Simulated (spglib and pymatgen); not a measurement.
```yaml
crystal:
  lattice:
    - [1.90202, -5.51400, 0.00000]
    - [1.90202, 5.51400, 0.00000]
    - [0.00000, 0.00000, 7.07859]
  atoms:
    - { symbol: Tb, position: [0.95517, 0.04483, 0.25000] }
    - { symbol: Tb, position: [0.04483, 0.95517, 0.75000] }
    - { symbol: P, position: [0.23071, 0.76929, 0.25000] }
    - { symbol: P, position: [0.76929, 0.23071, 0.75000] }
    - { symbol: Ru, position: [0.33428, 0.66572, 0.94644] }
    - { symbol: Ru, position: [0.66572, 0.33428, 0.05356] }
    - { symbol: Ru, position: [0.66572, 0.33428, 0.44644] }
    - { symbol: Ru, position: [0.33428, 0.66572, 0.55356] }
    - { symbol: C, position: [0.50000, 0.50000, 0.50000] }
    - { symbol: C, position: [0.50000, 0.50000, 0.00000] }
```

Give the reciprocal lattice vectors (with 2π) and the volume of the Brillouin zone.

rows in 1/Å:
```
 1.6517  -0.5697   0.0000
 1.6517   0.5697   0.0000
 0.0000   0.0000   0.8876
```

Zone volume 1.671 Å⁻³.

Reduce the Γ-centred 12×12×6 Monkhorst–Pack mesh by symmetry and time reversal: how many points are left?

172 of 864.

The structure is the DFT-relaxed one (GGA, GGA+U or r2SCAN) of Materials Project entry mp-1080794. Worked out with spglib and pymatgen to 0.01 Å.
